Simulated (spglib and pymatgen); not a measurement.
**KHg11: one structure**

Space group Pm-3m (No. 221); a = 10.154 Å, b = 10.154 Å, c = 10.154 Å, α = 90.00°, β = 90.00°, γ = 90.00°

| atom | site | symmetry | x | y | z |
|---|---|---|---|---|---|
| K | 3d | 4/mm.m | 0.0000 | 0.0000 | 0.5000 |
| Hg | 8g | .3m | 0.1526 | 0.1526 | 0.1526 |
| Hg | 12i | m.m2 | 0.0000 | 0.3445 | 0.3445 |
| Hg | 12j | m.m2 | 0.2663 | 0.2663 | 0.5000 |
| Hg | 1b | m-3m | 0.5000 | 0.5000 | 0.5000 |

Question: List the strongest reflections for Cu Kα radiation (λ = 1.54184 Å).

Answer: Simulated powder pattern, Cu Kα, λ = 1.54184 Å (kinematic, ideal powder, no thermal factors, no anomalous dispersion; the 30 strongest lines at most, above 1 %, up to 2θ = 90°):

```json
[
 {"2θ (°)": "8.71", "d (Å)": "10.154", "I/Imax (%)": "5.5", "hkl": "(100)"},
 {"2θ (°)": "15.11", "d (Å)": "5.863", "I/Imax (%)": "13", "hkl": "(111)"},
 {"2θ (°)": "17.47", "d (Å)": "5.077", "I/Imax (%)": "8.8", "hkl": "(200)"},
 {"2θ (°)": "21.43", "d (Å)": "4.146", "I/Imax (%)": "6.2", "hkl": "(211)"},
 {"2θ (°)": "24.80", "d (Å)": "3.590", "I/Imax (%)": "7.8", "hkl": "(220)"},
 {"2θ (°)": "27.78", "d (Å)": "3.211", "I/Imax (%)": "20", "hkl": "(310)"},
 {"2θ (°)": "29.17", "d (Å)": "3.062", "I/Imax (%)": "35", "hkl": "(311)"},
 {"2θ (°)": "30.50", "d (Å)": "2.931", "I/Imax (%)": "44", "hkl": "(222)"},
 {"2θ (°)": "31.77", "d (Å)": "2.816", "I/Imax (%)": "25", "hkl": "(320)"},
 {"2θ (°)": "36.48", "d (Å)": "2.463", "I/Imax (%)": "100", "hkl": "(410)+(322)"},
 {"2θ (°)": "37.58", "d (Å)": "2.393", "I/Imax (%)": "63", "hkl": "(330)+(411)"},
 {"2θ (°)": "40.72", "d (Å)": "2.216", "I/Imax (%)": "33", "hkl": "(421)"},
 {"2θ (°)": "50.87", "d (Å)": "1.795", "I/Imax (%)": "14", "hkl": "(440)"},
 {"2θ (°)": "52.55", "d (Å)": "1.741", "I/Imax (%)": "11", "hkl": "(433)+(530)"},
 {"2θ (°)": "53.38", "d (Å)": "1.716", "I/Imax (%)": "4.0", "hkl": "(531)"},
 {"2θ (°)": "54.20", "d (Å)": "1.692", "I/Imax (%)": "9.5", "hkl": "(600)+(442)"},
 {"2θ (°)": "58.17", "d (Å)": "1.586", "I/Imax (%)": "36", "hkl": "(540)+(621)"},
 {"2θ (°)": "58.95", "d (Å)": "1.567", "I/Imax (%)": "5.8", "hkl": "(541)"},
 {"2θ (°)": "60.48", "d (Å)": "1.531", "I/Imax (%)": "10.0", "hkl": "(622)"},
 {"2θ (°)": "61.23", "d (Å)": "1.514", "I/Imax (%)": "8.8", "hkl": "(630)+(542)"},
 {"2θ (°)": "63.47", "d (Å)": "1.466", "I/Imax (%)": "5.4", "hkl": "(444)"},
 {"2θ (°)": "66.39", "d (Å)": "1.408", "I/Imax (%)": "4.8", "hkl": "(640)"},
 {"2θ (°)": "67.82", "d (Å)": "1.382", "I/Imax (%)": "32", "hkl": "(633)+(721)"},
 {"2θ (°)": "70.65", "d (Å)": "1.333", "I/Imax (%)": "8.5", "hkl": "(730)"},
 {"2θ (°)": "71.35", "d (Å)": "1.322", "I/Imax (%)": "11", "hkl": "(731)+(553)"},
 {"2θ (°)": "72.73", "d (Å)": "1.300", "I/Imax (%)": "4.7", "hkl": "(643)+(650)"},
 {"2θ (°)": "75.48", "d (Å)": "1.259", "I/Imax (%)": "6.0", "hkl": "(740)+(810)"},
 {"2θ (°)": "78.19", "d (Å)": "1.222", "I/Imax (%)": "8.3", "hkl": "(742)+(821)"},
 {"2θ (°)": "80.21", "d (Å)": "1.197", "I/Imax (%)": "4.3", "hkl": "(660)+(822)"},
 {"2θ (°)": "86.20", "d (Å)": "1.128", "I/Imax (%)": "6.3", "hkl": "(744)+(841)"}
]
```

Structure: Materials Project mp-11952, relaxed with DFT. By spglib and pymatgen, symprec 0.01 Å.
